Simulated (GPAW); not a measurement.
Worked example: self-consistent single point of a (001) slab of Ca (cut from a parent of space group no. 225; 4 atoms in the cell) in GPAW.

Computed with PBE, GPAW PAW datasets PBE (gpaw-data 1.0.1) (plane waves; GPAW).

The change in words: lattice scaled in the plane by 0.98. Reference geometry:
```xyz
4
Lattice="3.9008 0.0000 0.0000 -3.9008 3.9008 0.0000 0.0000 0.0000 22.3653" Properties=species:S:1:pos:R:3 pbc="T T T"
Ca     0.0000     0.0000     9.7884
Ca     1.9504     1.9504     7.0000
Ca     0.0000     0.0000    15.3653
Ca     1.9504     1.9504    12.5769
```

Reference input (self-consistent single point, DFT PBE, plane waves, GPAW PAW datasets PBE (gpaw-data 1.0.1)): mode = pw; ecut = 600 eV; xc = PBE; kpts = 9 9 1; mesh shift (steps) = 0 0 0; occupations.name = fermi-dirac; occupations.width = 0.1 eV; nbands = -12; convergence.density = 1e-05 e/electron; symmetry.symmorphic = false; symmetry.tolerance = 0.0005; maxiter = 150. This run's input differs from it in these lines:

```diff
@@ -5,4 +5,4 @@
 atoms = Atoms(['Ca', 'Ca', 'Ca', 'Ca'],
-              cell=[[3.900818, 0.000000, 0.000000],
-                    [-3.900818, 3.900818, 0.000000],
+              cell=[[3.822802, 0.000000, 0.000000],
+                    [-3.822802, 3.822802, 0.000000],
                     [0.000000, 0.000000, 22.365300]],
```

Log, with long lists cut:

```
     iter     time        total  log10-change:
                         energy   eigst   dens
iter:   1 --:--:--    -6.269105
iter:   2 --:--:--    -7.186309   -0.55  -1.42
iter:   3 --:--:--    -7.288499   -1.01  -1.42
iter:   4 --:--:--    -7.317499   -1.47  -1.46
iter:   5 --:--:--    -7.311655   -1.75  -1.51
iter:   6 --:--:--    -7.347044   -2.09  -1.69
iter:   7 --:--:--    -7.329993   -2.61  -1.70
iter:   8 --:--:--    -7.293131   -2.61  -1.76
iter:   9 --:--:--    -7.293714   -3.21  -2.20
iter:  10 --:--:--    -7.293650c  -3.59  -2.42
iter:  11 --:--:--    -7.293169c  -3.87  -2.46
iter:  12 --:--:--    -7.292374c  -4.05  -2.58
iter:  13 --:--:--    -7.292488c  -4.51  -3.03
iter:  14 --:--:--    -7.292490c  -5.15  -3.20
   [... 4 lines left out ...]
iter:  19 --:--:--    -7.292496c  -6.57  -4.15
iter:  20 --:--:--    -7.292491c  -6.88  -4.30
iter:  21 --:--:--    -7.292489c  -7.18  -4.36
iter:  22 --:--:--    -7.292490c  -7.34  -4.45
iter:  23 --:--:--    -7.292490c  -7.52c -4.80
iter:  24 --:--:--    -7.292490c  -7.87c -5.06c
Converged after 24 iterations.

Dipole moment: (0.000000, -0.000000, 0.000000) |e|*Ang

Energy contributions relative to reference atoms: (reference = -74043.476929)

Kinetic:         -0.069072
Potential:       +8.674813
External:        +0.000000
XC:             -13.995152
Entropy (-ST):   -0.160678
Local:           -1.822741
SIC:             +0.000000
--------------------------
Free energy:     -7.372829
Extrapolated:    -7.292490

Showing only first 2 kpts
 Kpt  Band  Eigenvalues  Occupancy
  0    18     -1.75737    2.00000
  0    19     -0.67200    1.99998
  0    20      0.81500    0.07209
  0    21      0.99732    0.01201

  1    18     -1.49322    2.00000
  1    19     -0.42702    1.99978
  1    20      0.90910    0.02876
  1    21      1.11575    0.00369

Fermi level: 0.48637

No gap
No difference between direct/indirect transitions
Energy (eV): -7.29249

Forces in eV/Ang:
  0 Ca    0.00000    0.00000   -0.08766
  1 Ca   -0.00000   -0.00000    0.03350
  2 Ca   -0.00000   -0.00000   -0.03350
  3 Ca    0.00000    0.00000    0.08766

Stress tensor:
    -0.000319    -0.000000     0.000000
    -0.000000    -0.000319     0.000000
     0.000000     0.000000     0.000210
Stress (GPa, Voigt): [-0.0511 -0.0511  0.0336  0.      0.     -0.    ]
```

The run converged in 24 iterations. GPAW prints stress with tension positive. Against the reference run the free energy goes down by 2.8 meV/atom and the largest force moves little (0.086 to 0.088 eV/Å).

The starting cell comes from a database of computed structures (which also holds hypothetical and non-ambient phases and stackings), without a prior relaxation at this level. The slab is cut from that crystal, and its faces are unrelaxed. Its lattice was rescaled in the plane by a random factor within 2.5 % of one. For this run, on top of that: lattice scaled in the plane by 0.98.

Cost on one core of a shared machine: roughly 3 min.
